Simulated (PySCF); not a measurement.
PySCF job for AlH2, SMILES [AlH2], multiplicity 2, C-PCM-M06-2X/def2-TZVPD. Geometry optimised at ωB97X-D3(BJ)/def2-TZVPD. The multiplicity is an assumed one; other spin states were not compared. The isomer is the one that the SMILES or the coordinates give; other isomers of the formula were not compared.

```python
import numpy as np
from pyscf import gto, scf, dft
from pyscf.solvent import pcm

mol = gto.M(
    atom='''
    Al    0.00000000    0.00000000    0.10959740
    H     0.00000000    1.37092036   -0.71238312
    H     0.00000000   -1.37092037   -0.71238312
    ''',
    basis='def2-TZVPD',
    charge=0,
    spin=1,
    max_memory=1600,
    verbose=3,
)
mf = dft.UKS(mol, xc='m06-2x').density_fit(auxbasis='def2-universal-jkfit')
mf.grids.level = 4
mf.conv_tol = 1e-9
mf.max_cycle = 100
mf.kernel()
fine, coarse = mf.grids, dft.Grids(mol).set(level=1).build(with_non0tab=True)
for _ in range(3):  # follow internal instabilities
    mf.grids = coarse
    mo, _, stable, _ = mf.stability(return_status=True, nroots=4)
    mf.grids = fine
    if stable:
        break
    mf.kernel(mf.make_rdm1(mo, mf.mo_occ))
res = {}
for name, eps in {'water': 78.355, 'dimethylsulfoxide': 46.826, 'ethanol': 24.852}.items():
    s = mf.PCM()
    s.with_solvent.method, s.with_solvent.eps, s.with_solvent.lebedev_order = 'C-PCM', eps, 29
    s.kernel(mf.make_rdm1())
    res[name] = (s.e_tot, eps, s.dip_moment(), s.mo_energy, s.converged)
    print(f'{name}: electrostatic solvation free energy {(s.e_tot - mf.e_tot) * 627.509474:.3f} kcal/mol')
```

Log of the run:

```

WARN: HOMO -0.131477238601869 >= LUMO -0.131477238601875

converged SCF energy = -243.536564678379  <S^2> = 0.7519945  2S+1 = 2.0019935
<class 'pyscf.df.df_jk.DFUKS'> wavefunction is stable in the internal stability analysis

WARN: PCM is an experimental feature. It is still in testing.
Features and APIs may be changed in the future.

converged SCF energy = -243.541865702064  <S^2> = 0.75179377  2S+1 = 2.001793
Dipole moment(X, Y, Z, Debye): -0.00000,  0.00000,  1.03571
water: electrostatic solvation free energy -3.326 kcal/mol

WARN: PCM is an experimental feature. It is still in testing.
Features and APIs may be changed in the future.

converged SCF energy = -243.541812026027  <S^2> = 0.75179588  2S+1 = 2.0017951
Dipole moment(X, Y, Z, Debye):  0.00000,  0.00000,  1.03073
dimethylsulfoxide: electrostatic solvation free energy -3.293 kcal/mol

WARN: PCM is an experimental feature. It is still in testing.
Features and APIs may be changed in the future.

converged SCF energy = -243.541694660476  <S^2> = 0.75180049  2S+1 = 2.0017997
Dipole moment(X, Y, Z, Debye): -0.00000,  0.00000,  1.01993
ethanol: electrostatic solvation free energy -3.219 kcal/mol
```

The run converged.
